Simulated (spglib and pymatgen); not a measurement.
Space group R3c, hexagonal axes (No. 161); a = 8.6535 Å, b = 8.6535 Å, c = 21.7402 Å, α = 90.00°, β = 90.00°, γ = 120.00°

```
atom  site  symmetry       x       y       z
----  ----  --------  ------  ------  ------
Ti      6a        3.  0.0000  0.0000  0.1469
Cd      6a        3.  0.0000  0.0000  0.4988
Fe      6a        3.  0.0000  0.0000  0.3535
P      18b         1  0.3763  0.0423  0.0840
O      18b         1  0.1954  0.1896  0.3085
O      18b         1  0.1878  0.0250  0.0822
O      18b         1  0.0237  0.1884  0.4175
O      18b         1  0.1842  0.1920  0.1914
```

Do the factor-group analysis of the Γ-point phonons.

Point group 3m, 36 atoms in the primitive cell, 108 modes. Γ = 18A1 + 18A2 + 36E. Acoustic: A1 + E. IR active: 17A1 + 35E. Raman active: 17A1 + 35E. Silent: 18A2. (Labels as in phonopy's character tables, standard setting.)

Structure: Materials Project mp-695054, relaxed with DFT. Worked out with spglib and pymatgen to 0.01 Å.
